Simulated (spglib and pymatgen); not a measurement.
```
Li2Mg
1.0
    5.67086    -1.55010     0.00000
    5.67086     1.55010     0.00000
   -2.03068     0.00000     7.00178
Li Mg
4 2
Direct
  0.99894   0.99894   0.99853
  0.27791   0.27791   0.05609
  0.66568   0.66568   0.33174
  0.33331   0.33331   0.66562
  0.94249   0.94249   0.38542
  0.61501   0.61501   0.72927
```

**Question.** Give the reciprocal lattice vectors (with 2π) and the volume of the Brillouin zone.

**Answer.** rows in 1/Å:
```
 0.5540  -2.0267   0.1607
 0.5540   2.0267   0.1607
 0.0000   0.0000   0.8974
```

Zone volume 2.015 Å⁻³.

**Question.** How many irreducible k-points remain of a Γ-centred 16×16×6 mesh, with time reversal?

**Answer.** 418 of 1536.

The structure is the DFT-relaxed one (GGA, GGA+U or r2SCAN) of Materials Project entry mp-982380. Worked out with spglib and pymatgen to 0.01 Å.
